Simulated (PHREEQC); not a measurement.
Predominance of As at 25 °C: total As 7e-06 mol/kgw, in an inert sodium salt; pH is set by adding NaOH or an inert acid, and the ionic strength runs from 0.10 to 0.24 mol/kgw over the map. No CO2 enters from the air. The second axis is pe, inside the stability field of water, with full redox equilibrium. The run lets Arsenolite, As_native precipitate or redissolve, and no other solid.  Each point names the form that holds most of the As.

The numbers come from PHREEQC with the ion-association model, wateq4f.dat.

At pe = 14, how does the predominant form change with pH (grid from 1 to 6, step 1)?

H3AsO4 (aq) at pH 1 to 2; H2AsO4- at pH 3 to 6.

At pe = -7, how does the predominant form change with pH (grid from 8 to 13, step 1)?

As_native (solid) at pH 8 to 9; H2AsO3- at pH 10 to 11; AsO4-3 at pH 12 to 13.

Phases and species missing from the database can't appear, and slow reactions may keep a real system off this map.
